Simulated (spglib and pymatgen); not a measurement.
The cell below is in an arbitrary setting: basis, origin, orientation and order of atoms are not standard.

```xyz
15
Lattice="3.2545 8.4291 0.2613 4.9200 7.9768 -5.8931 -7.3415 -2.1614 4.8105" Properties=species:S:1:pos:R:3 pbc="T T T"
Ga     2.4509     8.1889    -2.7609
Ga    -3.8809     3.6025     2.5010
Ga     1.7564     8.3775    -0.1945
Ga     0.3992     4.8626    -0.3035
Ga    -1.0350     2.5373     1.4144
Ga    -0.6106     7.2876    -0.7550
Ga     0.3446    11.7679    -0.8257
Ga     4.3482    13.1031    -2.6086
Ga    -1.5815     7.5513     2.8331
Ru    -3.0785     5.6712     3.9502
Ru    -4.7057     1.4566     3.8196
Ru     0.5923     6.7519     1.5450
Tb    -0.6185     9.6596     1.0037
Tb     3.0523    10.7403    -1.4016
Tb    -2.2457     5.4450     0.8730
```

Reduce this cell to its standard setting and name the space group.

Cubic, point group m-3m, Pearson symbol cP15; the primitive cell holds 15 atoms. Sites, in one of the equivalent choices of origin:

Space group Pm-3m (No. 221); a = b = c = 6.3918 Å, α = β = γ = 90.00°

| atom | site | symmetry | x | y | z |
|---|---|---|---|---|---|
| Tb | 3c | 4/mm.m | 0.0000 | 0.5000 | 0.5000 |
| Ga | 1b | m-3m | 0.5000 | 0.5000 | 0.5000 |
| Ga | 8g | .3m | 0.2085 | 0.2085 | 0.2085 |
| Ru | 3d | 4/mm.m | 0.0000 | 0.0000 | 0.5000 |

The structure is the DFT-relaxed one (GGA, GGA+U or r2SCAN) of Materials Project entry mp-1104461. (spglib and pymatgen; tolerance 0.01 Å.)
